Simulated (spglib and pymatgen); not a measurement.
A powder of Cs₂LiNdBr₆ is cubic.

Simulated powder pattern, Cu Kα1, λ = 1.54056 Å (kinematic, ideal powder, no thermal factors, no anomalous dispersion; the 18 strongest lines at most, above 1 %, up to 2θ = 90°):

| 2θ (°) | I/Imax (%) |
|---|---|
| 13.48 | 19 |
| 22.09 | 35 |
| 25.97 | 16 |
| 27.14 | 89 |
| 31.44 | 100 |
| 34.35 | 10 |
| 38.76 | 17 |
| 41.22 | 5.2 |
| 45.06 | 72 |
| 50.73 | 7.7 |
| 53.40 | 38 |
| 55.98 | 25 |
| 60.92 | 8.8 |
| 65.63 | 12 |
| 72.39 | 15 |
| 74.58 | 32 |
| 83.17 | 24 |
| 89.49 | 12 |

Q: Assign Miller indices and find the cell.

A: Centring F, a = b = c = 11.371 Å, α = β = γ = 90.00°. Lines: 13.48° (111), 22.09° (220), 25.97° (311), 27.14° (222), 31.44° (400), 34.35° (331), 38.76° (422), 41.22° (511)+(333), 45.06° (440), 50.73° (620), 53.40° (622), 55.98° (444), 60.92° (642), 65.63° (800), 72.39° (662), 74.58° (840), 83.17° (844), 89.49° (10 2 2)+(666). The structure behind the pattern has space group Fm-3m (No. 225); the lines alone need not fix it.

The structure is the DFT-relaxed one (GGA, GGA+U or r2SCAN) of Materials Project entry mp-1111845. (spglib and pymatgen; tolerance 0.01 Å.)
